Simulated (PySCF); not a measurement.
Gas-phase reaction: MgH2 = MgH + H

Energies from PySCF (xtb for GFN2), thermal terms from the rigid-rotor harmonic-oscillator model, ideal gas at 1 bar. † marks an energy on the PBE0/def2-TZVP geometry and frequencies; other levels use their own. MP2 freezes the core. Open shells (unrestricted): MgH (multiplicity 2), H (multiplicity 2); the rest are closed-shell singlets. GFN2 has no spin-polarisation term. For Mg the outer core is correlated in a valence basis, which is rough. MgH2: computed as isolated molecules; such fragments, hydroxides, amides, oligomers or adducts are transient or little studied in the gas. MP2 isn't extrapolated to the basis-set limit; its ΔH°(298 K) is 262.7 kJ in def2-SVP and 273.6 kJ in def2-TZVPP. The harmonic model lacks anharmonicity and excited electronic states, which grow with temperature; levels with a mode under 35 cm⁻¹ are left out.

| level | ΔE electronic, kJ | ΔH°(298 K), kJ | ΔS°(298 K), J/K | ΔG°(800 K), kJ |
|---|---|---|---|---|
| BLYP/def2-TZVP† | 297 | 286 | 113 | 194 |
| GFN2-xTB | 457 | 447 | 110 | 358 |
| HF/def2-TZVP† | 216 | 205 | 113 | 112 |
| M06-2X/def2-TZVP† | 285 | 274 | 113 | 181 |
| MP2/def2-TZVPP† | 285 | 274 | 113 | 181 |
| PBE/def2-SVP | 287 | 276 | 114 | 182 |
| PBE/def2-TZVP† | 284 | 273 | 113 | 181 |
| PBE0/def2-SVP† | 287 | 276 | 113 | 183 |
| LDA/def2-TZVP† | 314 | 303 | 113 | 210 |
| ωB97M-V/def2-TZVP† | 313 | 302 | 113 | 209 |
ΔH° is lowest at HF/def2-TZVP† and highest at GFN2-xTB. No reference value is set beside these.
